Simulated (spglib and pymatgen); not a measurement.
**FeTe2: a form to analyse**

```cif
data_Fe4Te8
_chemical_formula_sum 'Fe4 Te8'
_space_group_name_H-M_alt 'Pa-3'
_space_group_IT_number 205
_space_group_name_Hall '-P 2ac 2ab 3'
_cell_length_a 6.27133
_cell_length_b 6.27133
_cell_length_c 6.27133
_cell_angle_alpha 90.000
_cell_angle_beta 90.000
_cell_angle_gamma 90.000
loop_
_atom_site_label
_atom_site_type_symbol
_atom_site_symmetry_multiplicity
_atom_site_Wyckoff_symbol
_atom_site_fract_x
_atom_site_fract_y
_atom_site_fract_z
_atom_site_occupancy
Fe1 Fe 4 a 0.00000 0.00000 0.00000 1
Te1 Te 8 c 0.36807 0.36807 0.36807 1
```

Compute the powder pattern for Cu Kα radiation (λ = 1.54184 Å).

Simulated powder pattern, Cu Kα, λ = 1.54184 Å (kinematic, ideal powder, no thermal factors, no anomalous dispersion; the 30 strongest lines at most, above 1 %, up to 2θ = 90°):

| 2θ (°) | I/Imax (%) | hkl |
|---|---|---|
| 24.59 | 1.0 | (111) |
| 28.46 | 3.0 | (200) |
| 31.91 | 100 | (210) |
| 35.05 | 71 | (211) |
| 40.69 | 5.8 | (220) |
| 48.12 | 41 | (311) |
| 50.41 | 1.8 | (222) |
| 52.62 | 16 | (302) |
| 54.77 | 40 | (312)+(321) |
| 58.91 | 9.0 | (400) |
| 64.80 | 1.9 | (331) |
| 66.70 | 4.2 | (420)+(402) |
| 68.57 | 21 | (421)+(412) |
| 70.42 | 8.5 | (332) |
| 74.06 | 1.5 | (422) |
| 79.40 | 10 | (511)+(333) |
| 82.90 | 17 | (423)+(502) |
| 84.64 | 11 | (521)+(512) |
| 88.12 | 15 | (440) |

The structure is the DFT-relaxed one (GGA, GGA+U or r2SCAN) of Materials Project entry mp-1102002. Worked out with spglib and pymatgen to 0.01 Å.
